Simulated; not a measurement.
Worked example: self-consistent single point of NaLaYSbO₆ (P1, 10 atoms in the cell) in the unnamed code.

Method of the run: PBE0, default PAW files made with PBE (plane waves; the unnamed code).

```yaml
crystal:
  lattice:
    - [0.00000, 4.16453, 4.16453]
    - [4.16453, 0.00000, 4.16453]
    - [4.16453, 4.16453, 0.00000]
  atoms:
    - { symbol: Na, position: [0.74796, 0.74054, 0.75851] }
    - { symbol: La, position: [0.26203, 0.24514, 0.24307] }
    - { symbol: Y, position: [0.50528, 0.49921, 0.48387] }
    - { symbol: Sb, position: [0.99264, 0.99733, 0.00069] }
    - { symbol: O, position: [0.77275, 0.23229, 0.23250] }
    - { symbol: O, position: [0.75737, 0.23797, 0.77139] }
    - { symbol: O, position: [0.24937, 0.75344, 0.76096] }
    - { symbol: O, position: [0.23338, 0.76623, 0.24035] }
    - { symbol: O, position: [0.74619, 0.78261, 0.23604] }
    - { symbol: O, position: [0.23303, 0.24525, 0.77262] }
```

Reference input (self-consistent single point, DFT, PBE0, plane waves, default PAW files made with PBE): basis.ecutwfc = 420 eV; kpoints.mp_grid.grid = 3 3 3; hamiltonian.xc = pbe0; hamiltonian.pseudopotentials = {kind: paw} (the program's default PAW files); scf.occupations.method = fixed. This run's input differs from it in these lines:

Input for the unnamed code:
```diff
@@ -17,3 +17,3 @@
 basis:
-  ecutwfc: 420.0
+  ecutwfc: 250.0
 kpoints:
```

Log, with long lists cut:

```
   [... inner SCF lines left out ...]
SCF 1 stopped early in 6 iterations: F = -21470.960215 eV  dr2 = 6.63e-5
Functional: x = 0.75 pbe(κ = 0.804, μ = 0.2195149727645171) + 0.25 exact, c = pbe(β = 0.06672455060314922)
Exchange kernel: α = 0.2500, full range, Wigner–Seitz truncation, v(0) = 8589.6277 eV·Å³, q-mesh 3×3×3, nearest image of the exchange supercell L = 17.67 Å, …
SCF 2 stopped early in 7 iterations: F = -21480.588678 eV  dr2 = 6.77e-6
hybrid outer 1: dexx = +7.173e-2 eV, tail = 2.40e-4 eV
   [... lines left out ...]
hybrid outer 2: dexx = +7.258e-6 eV, tail = 1.60e-7 eV, Δε = 4.31e-3 eV (about 1.39e-4 eV left of the loop's levels), ΔF = 1.03e-2 eV/Å (tail 1.52e-3)
Exchange kernel: α = 0.2500, full range, Wigner–Seitz truncation, v(0) = 8589.6277 eV·Å³, q-mesh 3×3×3, nearest image of the exchange supercell L = 17.67 Å, …
SCF 4 converged in 2 iterations: F = -21480.588447 eV  dr2 = 8.20e-10
hybrid outer 3: dexx = +5.337e-9 eV, tail = 1.86e-9 eV, Δε = 9.67e-5 eV (about 1.40e-5 eV left of the loop's levels), ΔF = 9.72e-5 eV/Å (tail 1.64e-4)
hybrid SCF converged: 3 outer / 15 inner (+6 warm-up), last move |dexx| = 5.34e-9 eV, tail = 1.86e-9 eV
Stability not checked (fock_operator)
Free energy (F): -21480.588447 eV
Frozen-core exchange: fock
Internal energy: -21480.588447 eV  (E = F + TS)
E sigma→0 (E₀):  -21480.588447 eV
Fermi energy:    6.772330 eV
--- Forces (eV/Å), atoms counted from 1 ---
  atom   1  Na    -0.10690266    -0.05607337     0.01141943
  atom   2  La    -0.82716184    -0.19989448     0.03543851
  atom   3  Y      0.65614859     0.64577671    -0.49064702
  atom   4  Sb    -1.05619199     1.24945384     2.44490031
   [... lines left out ...]
  atom  10  O     -0.36824432    -0.00386111    -0.72789412
--- Stress (GPa, compression-positive) ---
       -6.199841      -0.395705       0.011232
       -0.395705      -5.732598      -0.553731
        0.011232      -0.553731      -5.953496
  P = ⅓ Tr σ = -5.9620 GPa (-59.620 kbar)
  The stress holds the Pulay correction. Without it, at fixed plane waves, as pw.x and ABINIT print it: P = -69.5797 GPa
```

The run converged, with 21 iterations in all over 4 SCF loops. Against the reference run the free energy rises by 1.18 eV/atom, the pressure goes from -5.21 to -5.96 GPa, the largest force goes from 2.425 to 2.942 eV/Å and the gap on the mesh goes from 5.747 to 5.625 eV.

The starting cell comes from a database of computed structures (which also holds hypothetical and non-ambient phases and stackings), without a prior relaxation at this level. Its atoms were displaced at random from the sites of space group no. 216. Spin-orbit coupling is off. Forces in this geometry exceed 1 eV/Å. The unnamed code's pressure includes its estimate of the finite-basis (Pulay) stress. Without the estimate this run gives -69.58 GPa. The cutoff lies below the one recommended for these files.

Cost on one core of a shared machine: roughly 80 s.
